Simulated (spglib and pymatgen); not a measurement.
```cif
data_Br2Mn
_chemical_formula_sum 'Mn1 Br2'
_space_group_name_H-M_alt 'P-3m1'
_space_group_IT_number 164
_space_group_name_Hall '-P 3 2"'
_cell_length_a 3.87142
_cell_length_b 3.87142
_cell_length_c 6.48343
_cell_angle_alpha 90.000
_cell_angle_beta 90.000
_cell_angle_gamma 120.000
loop_
_atom_site_label
_atom_site_type_symbol
_atom_site_symmetry_multiplicity
_atom_site_Wyckoff_symbol
_atom_site_fract_x
_atom_site_fract_y
_atom_site_fract_z
_atom_site_occupancy
Mn1 Mn 1 a 0.00000 0.00000 0.00000 1
Br1 Br 2 d 0.33333 0.66667 0.23213 1
```

**Question.** Treat the ions as point charges Mn +2, Br -1: what are the Madelung potentials and the lattice sum per formula unit?

**Answer.** Ewald energy -23.72 eV per MnBr2 (-2289 kJ/mol). Potentials: Mn (1a) -14.05 V, Br (2d) 9.67 V (zero of potential: the cell average). This is the point-charge term alone, without repulsion, polarisation or covalency.

Structure: Materials Project mp-28306, relaxed with DFT. By spglib and pymatgen, symprec 0.01 Å.
